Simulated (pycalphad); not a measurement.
All values are pycalphad results on the COST 507 light-alloy database (1999) (1 atm), not direct measurements. The data set is of 1999 and partly superseded. Phase fractions are per mole of atoms.

### Question
Compare equilibrium and Scheil-Gulliver solidification of Zr-2.554Al (wt.%).

### Answer
Both start at the liquidus, 1751 °C. In full equilibrium the last liquid goes at 1603 °C (range 148 K), and at 1587 °C the alloy holds bcc. With no diffusion in the solid (Scheil-Gulliver, steps of 4 K) the liquid lasts to an invariant point at 1376 °C (range 375 K), where the last 0.06 of it freezes; the solid then holds bcc 0.97, AL3ZR5 0.03.

```tsv
last step ahead of the change, T (°C)	liquid left there	liquid composition there (wt.%)	solids forming below it
1751	1.00	2.6 Al	bcc
1376	0.06	11.1 Al	AL3ZR5 + bcc
```
Solids once formed stay as they are in this model, so peritectic reactions do not proceed; the changes are located to one step.
